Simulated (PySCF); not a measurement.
Gas-phase reaction: SiH₄ + 2 PH₂ = H₃SiPH₂ + PH₃

Computed with PySCF and rigid-rotor harmonic-oscillator thermochemistry at 1 bar. † marks an energy on the PBE0/def2-TZVP geometry and frequencies; other levels use their own. CCSD(T) freezes the core. 6-31G* has spherical d functions here. Open shells (unrestricted): PH₂ (multiplicity 2); the rest are closed-shell singlets. B3LYP is the form with VWN-RPA correlation. PH₂: computed as isolated molecules; such fragments, hydroxides, amides, oligomers or adducts are transient or little studied in the gas. CCSD(T) isn't extrapolated to the basis-set limit.

HF/6-31G* gives ΔH°(298 K) = -136 kJ.

Task: What do CCSD(T)/def2-TZVPP†, PBE/def2-SVP, B3LYP/def2-TZVP† give?

Result: CCSD(T)/def2-TZVPP†: -246 kJ; PBE/def2-SVP: -258 kJ; B3LYP/def2-TZVP†: -234 kJ. For scale, ΔH°(298 K) is -136 kJ at this level, -265 kJ at ωB97M-V/def2-TZVP†, and runs from -321 to -136 kJ over the 20 levels computed († marks an energy on the PBE0/def2-TZVP geometry).
